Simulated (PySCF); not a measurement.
Gas-phase reaction: 3 Ga(CH3)2Cl ⇌ 3 GaH + C4H6 (butadiene) + CH3CCl3 + 3 H2

Method: PySCF energies plus ideal-gas RRHO corrections (1 bar). † marks an energy on the PBE0/def2-TZVP geometry and frequencies. CCSD(T) freezes the core. All species are closed-shell singlets. B3LYP is the form with VWN-RPA correlation. Ga: all electrons, no relativistic terms. Methyl groups turn as free rotors in Ga(CH3)2Cl. Ga(CH3)2Cl, GaH: computed as isolated molecules; such fragments, hydroxides, amides, oligomers or adducts are transient or little studied in the gas. CCSD(T) isn't extrapolated to the basis-set limit. The harmonic model lacks anharmonicity and excited electronic states, which grow with temperature; levels with a mode under 35 cm⁻¹ are left out. Internal rotation in C4H6 (butadiene), CH3CCl3 is treated as a harmonic vibration of one conformer, which makes the entropy rough.

| level | ΔE electronic, kJ | ΔH°(298 K), kJ | ΔS°(298 K), J/K | ΔG°(1400 K), kJ |
|---|---|---|---|---|
| B3LYP/def2-TZVP† | 1182 | 1090 | 521 | 331 |
| BLYP/def2-TZVP† | 1100 | 1009 | 521 | 250 |
| CCSD(T)/def2-SVP† | 1242 | 1151 | 521 | 392 |
| M06-2X/def2-TZVP† | 1304 | 1212 | 521 | 453 |
| PBE/def2-TZVP† | 1223 | 1132 | 521 | 373 |
| PBE0/def2-QZVP† | 1302 | 1210 | 521 | 451 |
| PBE0/def2-SVP† | 1326 | 1234 | 521 | 475 |
| LDA/def2-TZVP† | 1363 | 1272 | 521 | 513 |
| ωB97X-V/def2-TZVP† | 1311 | 1220 | 521 | 461 |
ΔH° is lowest at BLYP/def2-TZVP† and highest at LDA/def2-TZVP†. No reference value is set beside these.
